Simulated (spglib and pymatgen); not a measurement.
Simulated powder pattern, Cu Kα, λ = 1.54184 Å (kinematic, ideal powder, no thermal factors, no anomalous dispersion; the 14 strongest lines at most, above 1 %, up to 2θ = 90°):

```csv
2θ (°),I/Imax (%)
21.47,46
25.23,65
26.55,92
29.70,51
30.56,69
30.69,100
37.77,48
41.54,26
43.14,36
44.18,27
47.33,30
49.34,25
51.56,19
54.67,33
```

Question: Which structure gives this pattern?
A) SnPb4Se5, R-3m, hexagonal axes (No. 166), a = b = 4.3927 Å, c = 52.9018 Å, α = β = 90.00°, γ = 120.00°
B) SnPbS2, R-3m, hexagonal axes (No. 166), a = b = 4.1929 Å, c = 20.5600 Å, α = β = 90.00°, γ = 120.00°
C) TePb2S, R-3m, hexagonal axes (No. 166), a = b = 4.4440 Å, c = 21.7797 Å, α = β = 90.00°, γ = 120.00°
D) SnPbS2, Pmc2₁ (No. 26), a = 4.0999 Å, b = 4.4253 Å, c = 11.7017 Å, α = β = γ = 90.00°

Answer: D, SnPbS2, Pmc2₁ (No. 26), a = 4.0999 Å, b = 4.4253 Å, c = 11.7017 Å, α = β = γ = 90.00°

Other candidates: SnPbS2, DFT-relaxed, Materials Project mp-1218952; TePb2S, DFT-relaxed, Materials Project mp-1217283; SnPb4Se5, DFT-relaxed, Materials Project mp-1218958.

Coordinates from mp-1218951 of the Materials Project (computed, not measured). Analysis: spglib and pymatgen, 0.01 Å.
